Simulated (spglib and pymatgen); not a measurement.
Space group Imm2 (No. 44); a = 3.6894 Å, b = 10.7042 Å, c = 4.8039 Å, α = 90.00°, β = 90.00°, γ = 90.00°

| atom | site | symmetry | x | y | z |
|---|---|---|---|---|---|
| Li | 4d | m.. | 0.0000 | 0.3279 | 0.0014 |
| Li | 4d | m.. | 0.5000 | 0.1808 | 0.0010 |
| Mg | 2a | mm2 | 0.0000 | 0.0000 | 0.5251 |
| H | 2b | mm2 | 0.0000 | 0.5000 | 0.4410 |
| H | 4d | m.. | 0.0000 | 0.1067 | 0.0976 |
| N | 2b | mm2 | 0.0000 | 0.5000 | 0.2269 |
| N | 4d | m.. | 0.0000 | 0.1673 | 0.2656 |

List the strongest reflections for Ag Kα radiation (λ = 0.560885 Å).

Simulated powder pattern, Ag Kα, λ = 0.560885 Å (kinematic, ideal powder, no thermal factors, no anomalous dispersion; the 30 strongest lines at most, above 1 %, up to 2θ = 30°):

```json
[
 {"2θ (°)": "6.01", "I/Imax (%)": "18", "hkl": "(020)"},
 {"2θ (°)": "7.34", "I/Imax (%)": "61", "hkl": "(011)"},
 {"2θ (°)": "9.22", "I/Imax (%)": "16", "hkl": "(110)"},
 {"2θ (°)": "11.00", "I/Imax (%)": "78", "hkl": "(101)"},
 {"2θ (°)": "11.24", "I/Imax (%)": "91", "hkl": "(031)"},
 {"2θ (°)": "12.03", "I/Imax (%)": "4.9", "hkl": "(040)"},
 {"2θ (°)": "12.54", "I/Imax (%)": "24", "hkl": "(121)"},
 {"2θ (°)": "14.71", "I/Imax (%)": "5.9", "hkl": "(022)"},
 {"2θ (°)": "16.30", "I/Imax (%)": "5.8", "hkl": "(112)"},
 {"2θ (°)": "16.33", "I/Imax (%)": "19", "hkl": "(141)"},
 {"2θ (°)": "16.49", "I/Imax (%)": "9.0", "hkl": "(051)"},
 {"2θ (°)": "17.49", "I/Imax (%)": "35", "hkl": "(200)"},
 {"2θ (°)": "18.05", "I/Imax (%)": "4.1", "hkl": "(042)"},
 {"2θ (°)": "18.09", "I/Imax (%)": "27", "hkl": "(060)"},
 {"2θ (°)": "18.41", "I/Imax (%)": "100", "hkl": "(132)"},
 {"2θ (°)": "18.99", "I/Imax (%)": "10", "hkl": "(211)"},
 {"2θ (°)": "20.84", "I/Imax (%)": "22", "hkl": "(231)"},
 {"2θ (°)": "21.22", "I/Imax (%)": "16", "hkl": "(161)"},
 {"2θ (°)": "22.01", "I/Imax (%)": "9.4", "hkl": "(103)"},
 {"2θ (°)": "22.13", "I/Imax (%)": "3.8", "hkl": "(033)"},
 {"2θ (°)": "22.19", "I/Imax (%)": "4.6", "hkl": "(071)"},
 {"2θ (°)": "22.84", "I/Imax (%)": "8.3", "hkl": "(123)"},
 {"2θ (°)": "24.13", "I/Imax (%)": "5.1", "hkl": "(251)"},
 {"2θ (°)": "25.16", "I/Imax (%)": "7.1", "hkl": "(143)"},
 {"2θ (°)": "25.26", "I/Imax (%)": "18", "hkl": "(260)+(053)"},
 {"2θ (°)": "27.01", "I/Imax (%)": "5.6", "hkl": "(004)"},
 {"2θ (°)": "27.23", "I/Imax (%)": "3.0", "hkl": "(301)"},
 {"2θ (°)": "28.35", "I/Imax (%)": "3.0", "hkl": "(233)"},
 {"2θ (°)": "28.39", "I/Imax (%)": "3.8", "hkl": "(271)"},
 {"2θ (°)": "28.64", "I/Imax (%)": "7.3", "hkl": "(163)"}
]
```

Coordinates from mp-1101935 of the Materials Project (computed, not measured). Analysis: spglib and pymatgen, 0.01 Å.
